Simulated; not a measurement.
**Whose spectrum is this?**

Method: LDA, independent particles, without spin-orbit coupling, line width 0.1 eV (Gaussian); metals get a typed carrier damping. The response is along the first axis of the cell.

```tsv
E (eV)	absorbance (%)
0.00	0.00
0.25	0.00
0.50	0.00
0.75	0.00
1.00	0.00
1.25	0.00
1.50	0.01
1.75	0.22
2.00	0.41
2.25	0.71
2.50	3.84
2.75	4.14
3.00	4.23
3.25	4.34
3.50	3.67
3.75	3.50
4.00	3.67
4.25	4.51
4.50	3.96
4.75	4.05
5.00	4.50
5.25	5.59
5.50	9.84
5.75	13.22
6.00	9.50
6.25	9.02
6.50	11.54
6.75	24.00
7.00	8.94
7.25	5.67
7.50	3.98
7.75	3.08
8.00	2.79
8.25	4.43
8.50	3.34
8.75	2.59
9.00	2.65
9.25	2.14
9.50	2.13
9.75	4.38
10.00	4.17
```

**Question.** All candidates were run at this level. Which one is shown?
A. H2RuO2 sheet (P-3m1)
B. SrH2O2 sheet (P-3m1)
C. SrBiClO2 sheet (P4mm)
D. PbO2 sheet (P-3m1)

**Answer.** D. PbO2 sheet (P-3m1): least direct gap 1.58 eV, static polarisability 2.26 Å, strongest peak along the first axis at 6.72 eV. The others: SrBiClO2 sheet (P4mm), least direct gap 1.45 eV, static polarisability 2.26 Å, strongest peak along the first axis at 8.98 eV; SrH2O2 sheet (P-3m1), least direct gap 3.72 eV, static polarisability 0.72 Å, strongest peak along the first axis at 7.80 eV; H2RuO2 sheet (P-3m1), least direct gap 0.85 eV, static polarisability 2.70 Å, strongest peak along the first axis at 6.51 eV.

Cells made by substitution are models, which may or may not match a known phase.

Measured cost of this study's runs, whether or not they are used above (cutoff 420 eV), on shared hosts:

| run | level | formula | atoms | k-mesh | dense mesh | hardware | wall time |
| --- | --- | --- | --- | --- | --- | --- | --- |
| cell relaxation | PBE | PbO2 | 3 | 9×9×1 | – | 4 threads of Intel Xeon Platinum 8488C (Sapphire Rapids) | 8.5 s |
| SCF and bands | PBE | PbO2 | 3 | 9×9×1 | – | 4 threads of Intel Xeon Platinum 8488C (Sapphire Rapids) | 1.6 s |
| SCF and optical response | LDA | PbO2 | 3 | 9×9×1 | 18×18×1 | 4 threads of Intel Xeon Platinum 8488C (Sapphire Rapids) | 8.5 s |
| cell relaxation | PBE | SrBiClO2 | 5 | 15×15×1 | – | 4 threads of AMD EPYC 9R45 (Zen 5) | 34 s |
| SCF and bands | PBE | SrBiClO2 | 5 | 15×15×1 | – | 4 threads of AMD EPYC 9R45 (Zen 5) | 14 s |
| SCF and optical response | LDA | SrBiClO2 | 5 | 15×15×1 | 20×20×1 | 4 threads of AMD EPYC 9R45 (Zen 5) | 2.7 min |
| cell relaxation | PBE | SrH2O2 | 5 | 8×8×1 | – | 4 threads of Intel Xeon Platinum 8488C (Sapphire Rapids) | 13 s |
| SCF and bands | PBE | SrH2O2 | 5 | 8×8×1 | – | 4 threads of Intel Xeon Platinum 8488C (Sapphire Rapids) | 1.8 s |
| SCF and optical response | LDA | SrH2O2 | 5 | 8×8×1 | 12×12×1 | 4 threads of Intel Xeon Platinum 8488C (Sapphire Rapids) | 7.7 s |
| cell relaxation | PBE | H2RuO2 | 5 | 9×9×1 | – | 4 threads of AMD EPYC 9R45 (Zen 5) | 2.3 s |
| SCF and bands | PBE | H2RuO2 | 5 | 9×9×1 | – | 4 threads of AMD EPYC 9R45 (Zen 5) | 0.75 s |
| SCF and optical response | LDA | H2RuO2 | 5 | 9×9×1 | 12×12×1 | 4 threads of AMD EPYC 9R45 (Zen 5) | 4.9 s |

[Logs are printed without paths, hosts, clocks, repeated set-up lines and the standing remarks that a program may print on its own settings, such as how far it seeks lower states.]
